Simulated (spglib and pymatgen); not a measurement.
Al$_{2}$Zn in P-3m1

Space group P-3m1 (No. 164); a = b = 2.801 Å, c = 6.822 Å, α = β = 90.00°, γ = 120.00°

```json
[
 {"atom": "Al", "site": "2d", "symmetry": "3m.", "x": "0.3333", "y": "0.6667", "z": "0.3315"},
 {"atom": "Zn", "site": "1a", "symmetry": "-3m.", "x": "0.0000", "y": "0.0000", "z": "0.0000"}
]
```

In the conventional cell, repeated periodically, the Al atom at (0.3333, 0.6667, 0.3315) of the first cell is replaced by Sc; no atom relaxes.

Problem. Which space group has the crystal after this change?

Solution. Trigonal, point group 3m (order 6, from 12), Pearson symbol hP3. Geometry alone; nothing is said of energy. Sites in one of the equivalent settings:

Space group P3m1 (No. 156); a = 2.8013 Å, b = 2.8013 Å, c = 6.8219 Å, α = 90.00°, β = 90.00°, γ = 120.00°

```json
[
 {"atom": "Sc", "site": "1b", "symmetry": "3m.", "x": "0.3333", "y": "0.6667", "z": "0.3315"},
 {"atom": "Al", "site": "1c", "symmetry": "3m.", "x": "0.6667", "y": "0.3333", "z": "0.6685"},
 {"atom": "Zn", "site": "1a", "symmetry": "3m.", "x": "0.0000", "y": "0.0000", "z": "0.0000"}
]
```

Coordinates from mp-1206713 of the Materials Project (computed, not measured). Analysis: spglib and pymatgen, 0.01 Å.
